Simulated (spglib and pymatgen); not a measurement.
SbClF8: a form to analyse

```
CELL_PARAMETERS angstrom
      5.09480     0.00000     0.00000
     -0.24700     5.53928     0.00000
     -0.79355    -0.23630    10.30858
ATOMIC_POSITIONS crystal
  Sb 0.00000 0.00000 0.00000
  Sb 0.00000 0.00000 0.50000
  Cl 0.58150 0.60680 0.75130
  Cl 0.41850 0.39320 0.24870
  F  0.71590 0.05400 0.10100
  F  0.28410 0.94600 0.89900
  F  0.67570 0.96260 0.40000
  F  0.32430 0.03740 0.60000
  F  0.39120 0.46890 0.84280
  F  0.60880 0.53110 0.15720
  F  0.40830 0.54260 0.62000
  F  0.59170 0.45740 0.38000
  F  0.83070 0.69710 0.93410
  F  0.16930 0.30290 0.06590
  F  0.87060 0.79870 0.63450
  F  0.12940 0.20130 0.36550
  F  0.83460 0.16400 0.86110
  F  0.16540 0.83600 0.13890
  F  0.88570 0.27740 0.58230
  F  0.11430 0.72260 0.41770
```

### Question
Compute the reciprocal basis b1, b2, b3 (a_i·b_j = 2π δ_ij).

### Answer
rows in 1/Å:
```
1.2333  0.0550  0.0962
0.0000  1.1343  0.0260
0.0000  0.0000  0.6095
```

Zone volume 0.8526 Å⁻³.

### Question
Reduce the Γ-centred 6×4×4 Monkhorst–Pack mesh by symmetry and time reversal: how many points are left?

### Answer
52 of 96.

Coordinates from mp-27314 of the Materials Project (computed, not measured). (spglib and pymatgen; tolerance 0.01 Å.)
